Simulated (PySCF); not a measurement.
Gas-phase reaction: 3 SnH2 + 2 HBr = SnBr2 + 2 SnH4

Method: PySCF energies (xtb for GFN2) plus ideal-gas RRHO corrections (1 bar). † marks an energy on the PBE0/def2-TZVP geometry and frequencies; other levels use their own. MP2 freezes the core. All species are closed-shell singlets. Sn: scalar-relativistic def2 core potential, no spin-orbit coupling. Br: all electrons, no relativistic terms. SnH2: computed as isolated molecules; such fragments, hydroxides, amides, oligomers or adducts are transient or little studied in the gas. MP2 isn't extrapolated to the basis-set limit.

```json
[
 {"level": "BLYP/def2-TZVP†", "ΔH°(298 K), kJ": "(withheld)"},
 {"level": "GFN2-xTB", "ΔH°(298 K), kJ": "-279"},
 {"level": "HF/def2-TZVP†", "ΔH°(298 K), kJ": "-431"},
 {"level": "MP2/def2-SVP†", "ΔH°(298 K), kJ": "-470"},
 {"level": "MP2/def2-TZVPP†", "ΔH°(298 K), kJ": "(withheld)"},
 {"level": "PBE/def2-SVP", "ΔH°(298 K), kJ": "-445"},
 {"level": "PBE/def2-TZVP†", "ΔH°(298 K), kJ": "-450"},
 {"level": "PBE0/def2-QZVP†", "ΔH°(298 K), kJ": "(withheld)"},
 {"level": "PBE0/def2-TZVP", "ΔH°(298 K), kJ": "-467"},
 {"level": "ωB97X-V/def2-TZVP†", "ΔH°(298 K), kJ": "(withheld)"}
]
```

### Question
Complete the blanks.

### Answer

- BLYP/def2-TZVP†, ΔH°(298 K), kJ: -398
- MP2/def2-TZVPP†, ΔH°(298 K), kJ: -475
- PBE0/def2-QZVP†, ΔH°(298 K), kJ: -467
- ωB97X-V/def2-TZVP†, ΔH°(298 K), kJ: -477
